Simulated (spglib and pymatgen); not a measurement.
Space group P2₁/c (No. 14); a = 7.445 Å, b = 7.628 Å, c = 15.098 Å, α = γ = 90.00°, β = 101.88°

```
atom  site  symmetry       x       y       z
----  ----  --------  ------  ------  ------
Si      4e         1  0.3653  0.8697  0.0007
Si      4e         1  0.1994  0.6296  0.1657
Si      4e         1  0.0570  0.8614  0.3358
S       4e         1  0.4162  0.1142  0.0729
S       4e         1  0.9117  0.1314  0.0787
S       4e         1  0.4076  0.6376  0.0844
S       4e         1  0.7433  0.3590  0.2499
S       4e         1  0.0825  0.1106  0.4033
S       4e         1  0.2251  0.3801  0.2331
```

**Question.** List the spots of the zero-order Laue zone for the beam along [210].

**Answer.** one of each Friedel pair, out to 0.65 1/Å (kinematic intensities, thin crystal, no double diffraction; above 0.5 % of the strongest):

| hkl | g (1/Å) | d (Å) | I (%) |
|---|---|---|---|
| 1 -2 -1 | 0.297 | 3.365 | 1.9 |
| 1 -2 1 | 0.310 | 3.228 | 5.3 |
| 1 -2 -3 | 0.343 | 2.919 | 24 |
| 1 -2 3 | 0.375 | 2.670 | 16 |
| 006 | 0.406 | 2.462 | 72 |
| 1 -2 -5 | 0.428 | 2.338 | 2.1 |
| 1 -2 5 | 0.470 | 2.126 | 1.9 |
| 1 -2 6 | 0.525 | 1.905 | 0.5 |
| 1 -2 -7 | 0.534 | 1.872 | 7.1 |
| 1 -2 7 | 0.582 | 1.718 | 0.7 |
| 2 -4 2 | 0.620 | 1.614 | 97 |
| 2 -4 -4 | 0.627 | 1.595 | 100 |
| 2 -4 3 | 0.644 | 1.553 | 0.9 |
| 1 -2 -9 | 0.651 | 1.535 | 23 |

Coordinates from mp-1194773 of the Materials Project (computed, not measured). Analysis: spglib and pymatgen, 0.01 Å.
